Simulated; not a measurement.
Worked example: relaxation of cell and atoms of GaN (F-43m, 2 atoms in the cell).

Level of theory: PBE (plane waves, PAW).

```
GaN
1.0
    0.00000     2.27806     2.27806
    2.27806     0.00000     2.27806
    2.27806     2.27806     0.00000
Ga N
1 1
Direct
  0.00000   0.00000   0.00000
  0.75000   0.75000   0.75000
```

Reference input (self-consistent single point, DFT, PBE, plane waves, default PAW files): kpoints.mp_grid.grid = 6 6 6; hamiltonian.xc = pbe; hamiltonian.pseudopotentials = {kind: paw} (the program's default PAW files); scf.occupations.method = fixed. This run's input differs from it in these lines:

```diff
@@ -15,2 +15,4 @@
   occupations: { method: fixed }
+relax:
+  cell: {}
 output:
```

The program printed (abridged):

```
   [... SCF lines of the steps left out ...]
relax step   1: F+E_penalty+E_count = -4167.90289380 eV  Δ(F+E_penalty+E_count) = +0.000e0 eV  max|allowed force component| = 2.498e-16 eV/Å  Δτ_max = 0.0000 Å  P = -0.910 GPa  Ω = 23.644 Å³  (6 SCF iters, dr2 threshold 1.00e-7 eV, accepted)
relax step   2: F+E_penalty+E_count = -4167.90341635 eV  Δ(F+E_penalty+E_count) = -5.225e-4 eV  max|allowed force component| = 3.469e-17 eV/Å  Δτ_max = 0.0000 Å  P = -0.361 GPa  Ω = 23.570 Å³  energy of the carried Pulay correction = +2.266e-4 eV  [...]
relax step   3: F+E_penalty+E_count = -4167.90362028 eV  Δ(F+E_penalty+E_count) = -2.039e-4 eV  max|allowed force component| = 7.170e-17 eV/Å  Δτ_max = 0.0000 Å  P = +0.002 GPa  Ω = 23.521 Å³  energy of the carried Pulay correction = +3.754e-4 eV  [...]
relax step   4: F+E_penalty+E_count = -4167.90323591 eV  Δ(F+E_penalty+E_count) = +3.844e-4 eV  max|allowed force component| = 6.939e-17 eV/Å  Δτ_max = 0.0000 Å  P = -0.019 GPa  Ω = 23.521 Å³  stress off target by 1.92e-2 GPa  SCF on the basis [...]
basis re-selected at this cell: Δ(F+E_penalty+E_count) = +3.844e-4 eV, ΔP = -0.022 GPa vs the last step
the relaxation is at rest under the 24 symmetry operations that the run kept from its start: a minimum is not shown …
Stability not checked: this state was not tested for a lower state beside it, because too few of the mixer's solves of this state at the end of the SCF gave a …
Free energy (F): -4167.903236 eV
Internal energy: -4167.903236 eV  (E = F + TS)
   [... lines left out ...]
Fermi energy:    9.246190 eV
   [... lines left out ...]
  cell:  # Å, volume = 23.5211 Å³
    - [5.095372032895591e-34, 2.2740982896713744, 2.2740982896713744]
    - [2.2740982896713744, 2.3948248554609272e-33, 2.2740982896713744]
    - [2.2740982896713744, 2.2740982896713744, 2.2419636944740597e-33]
  atoms:
    - { symbol: Ga, position: [3.390503927153453e-34, -3.676715297627446e-34, -3.368487667886223e-34] }
    - { symbol: N, position: [0.7500000000000001, 0.7500000000000001, 0.7500000000000001] }
```

The run converged. 

Summary of the result:
| Quantity | Result |
|---|---|
| Free energy E − TS (on the zero of these files) | -4167.9032 eV |
| Top of the valence band (on the code's own zero) | 9.25 eV |
| Gap on the k-point mesh | 1.54 eV |
| Pressure | -0.02 GPa |
| Final cell | a = 3.2161 Å, b = 3.2161 Å, c = 3.2161 Å, α = 60.00°, β = 60.00°, γ = 60.00° |
| Final volume per atom | 11.76 Å³ |
| Relaxation steps | 4 |

The starting cell comes from a database of computed structures (which also holds hypothetical and non-ambient phases and stackings), without a prior relaxation at this level. Its lattice was rescaled by a random factor within 2.5 % of one. The relaxation keeps the symmetry of its start, so its end need not be a minimum. The program's pressure includes its estimate of the finite-basis (Pulay) stress.

Keys are those of the program.
